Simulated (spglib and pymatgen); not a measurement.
**ZnAs structure problem**

```yaml
crystal:
  lattice:
    - [5.68025, 0.00000, 0.00000]
    - [0.00000, 7.24500, 0.00000]
    - [0.00000, 0.00000, 7.57085]
  atoms:
    - { symbol: Zn, position: [0.53807, 0.61508, 0.63331] }
    - { symbol: Zn, position: [0.46193, 0.38492, 0.36669] }
    - { symbol: Zn, position: [0.96193, 0.38492, 0.13331] }
    - { symbol: Zn, position: [0.03807, 0.61508, 0.86669] }
    - { symbol: Zn, position: [0.03807, 0.88492, 0.36669] }
    - { symbol: Zn, position: [0.96193, 0.11508, 0.63331] }
    - { symbol: Zn, position: [0.46193, 0.11508, 0.86669] }
    - { symbol: Zn, position: [0.53807, 0.88492, 0.13331] }
    - { symbol: As, position: [0.13635, 0.07435, 0.10096] }
    - { symbol: As, position: [0.86365, 0.92565, 0.89904] }
    - { symbol: As, position: [0.36365, 0.92565, 0.60096] }
    - { symbol: As, position: [0.63635, 0.07435, 0.39904] }
    - { symbol: As, position: [0.63635, 0.42565, 0.89904] }
    - { symbol: As, position: [0.36365, 0.57435, 0.10096] }
    - { symbol: As, position: [0.86365, 0.57435, 0.39904] }
    - { symbol: As, position: [0.13635, 0.42565, 0.60096] }
```

Compute the reciprocal basis b1, b2, b3 (a_i·b_j = 2π δ_ij).

rows in 1/Å:
```
1.1061  0.0000  0.0000
0.0000  0.8672  0.0000
0.0000  0.0000  0.8299
```

Zone volume 0.7961 Å⁻³.

Reduce the Γ-centred 8×6×6 Monkhorst–Pack mesh by symmetry and time reversal: how many points are left?

80 of 288.

Coordinates from mp-7372 of the Materials Project (computed, not measured). Worked out with spglib and pymatgen to 0.01 Å.
